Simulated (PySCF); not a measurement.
Gas-phase reaction: GeH₂Cl₂ + CCl₂ + GeCl₄ ⇌ 2 GeCl₃ + CH₂Cl₂

Method: PySCF energies plus ideal-gas RRHO corrections (1 bar). † marks an energy on the PBE0/def2-TZVP geometry and frequencies; other levels use their own. 6-31G* has spherical d functions here. Open shells (unrestricted): GeCl₃ (multiplicity 2); the rest are closed-shell singlets. B3LYP is the form with VWN-RPA correlation. Ge: all electrons, no relativistic terms. GeCl₃: computed as isolated molecules; such fragments, hydroxides, amides, oligomers or adducts are transient or little studied in the gas.

| level | ΔH°(298 K), kJ |
|---|---|
| B3LYP/6-31G* | -151 |
| BLYP/def2-TZVP† | ? |
| PBE/def2-SVP | -128 |
| PBE0/def2-QZVP† | ? |
| PBE0/def2-SVP† | ? |
| PBE0/def2-TZVP | -122 |
| ωB97X-V/def2-TZVP† | -88 |

Problem. Fill in the missing entries.

Solution. 
- BLYP/def2-TZVP†, ΔH°(298 K), kJ: -126
- PBE0/def2-QZVP†, ΔH°(298 K), kJ: -124
- PBE0/def2-SVP†, ΔH°(298 K), kJ: -126
